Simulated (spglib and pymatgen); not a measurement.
Total pair distribution g(r) of the ideal crystal, all pairs weighted alike, broadened by a Gaussian of σ = 0.08 Å:

```
r (Å) | g(r)
      1.6 |  0.00
      1.7 |  0.01
      1.8 | #### 0.37
      1.9 | #################### 2.11
      2.0 | ######################### 2.65
      2.1 | ####### 0.74
      2.2 |  0.05
      2.3 |  0.02
      2.4 | ## 0.18
      2.5 | ####### 0.73
      2.6 | ################ 1.72
      2.7 | ########################## 2.73
      2.8 | ############################## 3.18
      2.9 | ##################### 2.24
      3.0 | ######## 0.85
      3.1 | ## 0.26
      3.2 | # 0.15
      3.3 | ####### 0.77
      3.4 | ############## 1.44
      3.5 | ####### 0.70
      3.6 | # 0.15
      3.7 | # 0.14
      3.8 | ##### 0.50
      3.9 | ########### 1.19
      4.0 | ######## 0.89
      4.1 | ###### 0.62
      4.2 | ######### 1.00
      4.3 | ########### 1.20
      4.4 | ############ 1.24
      4.5 | ############# 1.37
      4.6 | ############### 1.55
      4.7 | ################ 1.66
      4.8 | ################## 1.86
      4.9 | ############## 1.44
      5.0 | ###### 0.68
      5.1 | #### 0.38
      5.2 | ## 0.23
      5.3 | ## 0.17
      5.4 | ##### 0.54
      5.5 | ############## 1.53
      5.6 | ############## 1.53
      5.7 | ######## 0.86
      5.8 | ######### 0.93
      5.9 | ############# 1.34
      6.0 | ############ 1.29
```

Question: Which structure gives this pair distribution?
A. NdFe3(BO3)4, R32, hexagonal axes (No. 155), a = b = 9.6888 Å, c = 7.7248 Å, α = β = 90.00°, γ = 120.00°
B. Sr2NdBiO6, P2₁/c (No. 14), a = 6.0221 Å, b = 6.1970 Å, c = 10.4881 Å, α = γ = 90.00°, β = 124.76°
C. Sr2NbFeO6, Fm-3m (No. 225), a = b = c = 8.0470 Å, α = β = γ = 90.00°
D. Sr2Nd(FeO3)3, C2/c (No. 15), a = 9.5731 Å, b = 5.5776 Å, c = 13.4906 Å, α = γ = 90.00°, β = 90.02°

Answer: D, Sr2Nd(FeO3)3, C2/c (No. 15), a = 9.5731 Å, b = 5.5776 Å, c = 13.4906 Å, α = γ = 90.00°, β = 90.02°

Other candidates: Sr2NdBiO6, DFT-relaxed, Materials Project mp-23093; Sr2NbFeO6, DFT-relaxed, Materials Project mp-1218741; NdFe3(BO3)4, DFT-relaxed, Materials Project mp-18936.

Coordinates from mp-1218798 of the Materials Project (computed, not measured). By spglib and pymatgen, symprec 0.01 Å.
